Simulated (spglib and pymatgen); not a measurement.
## Ag in R-3m

Space group R-3m, hexagonal axes (No. 166); a = 2.9461 Å, b = 2.9461 Å, c = 21.6139 Å, α = 90.00°, β = 90.00°, γ = 120.00°

| atom | site | symmetry | x | y | z |
|---|---|---|---|---|---|
| Ag | 3a | -3m | 0.0000 | 0.0000 | 0.0000 |
| Ag | 6c | 3m | 0.0000 | 0.0000 | 0.2223 |

Task: Do the factor-group analysis of the Γ-point phonons.

Result: Point group -3m, 3 atoms in the primitive cell, 9 modes. Γ = A1g + Eg + 2A2u + 2Eu. Acoustic: A2u + Eu. IR active: A2u + Eu. Raman active: A1g + Eg. Silent: none. (Labels as in phonopy's character tables, standard setting.)

The structure is the DFT-relaxed one (GGA, GGA+U or r2SCAN) of Materials Project entry mp-989737. Analysis: spglib and pymatgen, 0.01 Å.
